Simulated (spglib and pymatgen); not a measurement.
TlSiPt$_{5}$ in P4/mmm

```cif
data_Pt5SiTl
_chemical_formula_sum 'Tl1 Si1 Pt5'
_space_group_name_H-M_alt 'P4/mmm'
_space_group_IT_number 123
_space_group_name_Hall '-P 4 2'
_cell_length_a 3.97238
_cell_length_b 3.97238
_cell_length_c 7.22854
_cell_angle_alpha 90.000
_cell_angle_beta 90.000
_cell_angle_gamma 90.000
loop_
_atom_site_label
_atom_site_type_symbol
_atom_site_symmetry_multiplicity
_atom_site_Wyckoff_symbol
_atom_site_fract_x
_atom_site_fract_y
_atom_site_fract_z
_atom_site_occupancy
Tl1 Tl 1 c 0.50000 0.50000 0.00000 1
Si1 Si 1 b 0.00000 0.00000 0.50000 1
Pt1 Pt 4 i 0.00000 0.50000 0.30174 1
Pt2 Pt 1 a 0.00000 0.00000 0.00000 1
```

Problem. Describe the stacking of atomic layers parallel to (001) and the surface mesh of an ideal cut.

Solution. Surface mesh 3.972 Å × 3.972 Å, angle 90.0°, area 15.78 Å². The stacking repeats (up to a lateral shift) every 7.229 Å. Layers (atoms within 0.1 Å grouped), per mesh:

| layer | height (Å) | atoms | gap to next (Å) |
|---|---|---|---|
| 1 | 0.00 | Pt2 | 1.43 |
| 2 | 1.43 | Si | 1.43 |
| 3 | 2.87 | Pt2 | 2.18 |
| 4 | 5.05 | Pt Tl | 2.18 |

Coordinates from mp-1025329 of the Materials Project (computed, not measured). Worked out with spglib and pymatgen to 0.01 Å.
